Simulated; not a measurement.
Caution, from a PySCF single point (PBE0-D3(BJ)/def2-TZVPD) at this geometry: the highest occupied level lies above zero, so the state may not be bound. This triplet is an excited state, 1.76 eV above the relaxed singlet at the level frozen-core CCSD(T)/aug-cc-pVTZ // PBE0-D3(BJ)/def2-TZVPD (unnamed code).

Species: HAlFS, SMILES `[F][Al-][SH]` (excited triplet; F–Al–S–H torsion 85°) (charge -1, multiplicity 3).

Problem. Give a relaxed geometry from PBE0-D3(BJ)/def2-TZVPD (unnamed code).

Solution. Several could match; the one computed here: the end point of this relaxation, one of several conformers (outside a Z-matrix the atoms follow the SMILES, hydrogens last).
Cartesian coordinates (Å) in one orientation:
```xyz
4

F      2.061    -0.543     0.152
Al     0.895     0.601    -0.347
S     -1.200     0.422     0.515
H     -1.755    -0.480    -0.320
```
